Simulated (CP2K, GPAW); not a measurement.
A GPAW input for a self-consistent single point of NaLi3 (P1, 8 atoms in the cell) (DFT LDA (Perdew-Wang 92), plane waves, GPAW PAW datasets LDA (gpaw-data 1.0.1)):

```python
from ase import Atoms
from ase.units import GPa
from gpaw import GPAW, PW, FermiDirac

atoms = Atoms(['Na', 'Na', 'Li', 'Li', 'Li', 'Li', 'Li', 'Li'],
              cell=[[6.545170, 0.000000, 0.000000],
                    [-3.272585, 5.668283, 0.000000],
                    [0.000000, 0.000000, 5.393970]],
              scaled_positions=[[0.335780, 0.675954, 0.742452],
                                [0.677043, 0.334109, 0.249233],
                                [0.156187, 0.323006, 0.244373],
                                [0.845287, 0.679749, 0.761056],
                                [0.835501, 0.155368, 0.748064],
                                [0.157195, 0.837668, 0.249251],
                                [0.682109, 0.840289, 0.245540],
                                [0.310898, 0.153858, 0.760032]],
              pbc=True)

calc = GPAW(mode=PW(850),
            xc='LDA',
            kpts={'size': (4, 4, 5), 'gamma': True},
            occupations=FermiDirac(0.1),
            nbands=-14,
            convergence={'density': 1e-05, 'energy': 1e-05},
            symmetry={'symmorphic': False, 'tolerance': 0.0005},
            maxiter=120,
            txt='-')

atoms.calc = calc

energy = atoms.get_potential_energy()
print('Energy (eV):', round(energy, 6))
forces = atoms.get_forces()
print('Forces (eV/Ang):')
print(forces.round(5))
stress = atoms.get_stress()
print('Stress (GPa, Voigt):', (stress / GPa).round(4))
```

### Question
Translate this input to CP2K.

### Answer
One input that does it (others would too):

```
&GLOBAL
  PROJECT calc
  RUN_TYPE ENERGY_FORCE
  PRINT_LEVEL MEDIUM
&END GLOBAL
&FORCE_EVAL
  METHOD Quickstep
  STRESS_TENSOR ANALYTICAL
  &DFT
    BASIS_SET_FILE_NAME BASIS_MOLOPT_UZH
    POTENTIAL_FILE_NAME POTENTIAL_UZH
    &QS
      METHOD GPW
      EPS_DEFAULT 1E-10
    &END QS
    &MGRID
      CUTOFF 1000
      REL_CUTOFF 60
      NGRIDS 5
    &END MGRID
    &SCF
      SCF_GUESS ATOMIC
      EPS_SCF 1E-7
      MAX_SCF 100
      ADDED_MOS 7
      &DIAGONALIZATION
        ALGORITHM STANDARD
      &END DIAGONALIZATION
      &MIXING
        METHOD BROYDEN_MIXING
        ALPHA 0.2
        NBUFFER 12
      &END MIXING
      &SMEAR ON
        METHOD FERMI_DIRAC
        ELECTRONIC_TEMPERATURE [K] 1160.45
      &END SMEAR
    &END SCF
    &KPOINTS
      SCHEME MONKHORST-PACK 4 4 5
      GAMMA_CENTERED T
    &END KPOINTS
    &XC
      &XC_FUNCTIONAL PADE
      &END XC_FUNCTIONAL
    &END XC
    &PRINT
      &MO
        EIGENVALUES T
        OCCUPATION_NUMBERS T
        NDIGITS 8
        FILENAME mo
        &EACH
          QS_SCF 0
        &END EACH
        ADD_LAST NUMERIC
      &END MO
      &MULLIKEN ON
      &END MULLIKEN
    &END PRINT
  &END DFT
  &SUBSYS
    &CELL
      A 6.54517000 0.00000000 0.00000000
      B -3.27258500 5.66828300 0.00000000
      C 0.00000000 0.00000000 5.39397000
      PERIODIC XYZ
    &END CELL
    &COORD
      SCALED
      Na       0.33578000     0.67595400     0.74245200
      Na       0.67704300     0.33410900     0.24923300
      Li       0.15618700     0.32300600     0.24437300
      Li       0.84528700     0.67974900     0.76105600
      Li       0.83550100     0.15536800     0.74806400
      Li       0.15719500     0.83766800     0.24925100
      Li       0.68210900     0.84028900     0.24554000
      Li       0.31089800     0.15385800     0.76003200
    &END COORD
    &KIND Na
      BASIS_SET DZVP-MOLOPT-PBE-GTH-q9
      POTENTIAL GTH-PBE-q9
    &END KIND
    &KIND Li
      BASIS_SET DZVP-MOLOPT-PBE-GTH-q3
      POTENTIAL GTH-PBE-q3
    &END KIND
  &END SUBSYS
  &PRINT
    &FORCES ON
    &END FORCES
    &STRESS_TENSOR ON
    &END STRESS_TENSOR
  &END PRINT
&END FORCE_EVAL
```

Basis settings and potentials, where a program has them, do not carry over. This input uses DFT LDA (Pade form), GPW, DZVP-MOLOPT-PBE-GTH basis, GTH-PBE potentials (POTENTIAL_UZH). LDA parametrisations can differ slightly between programs.

The starting cell comes from a database of computed structures (which also holds hypothetical and non-ambient phases and stackings), without a prior relaxation at this level. Its atoms were displaced at random from the sites of space group no. 194.
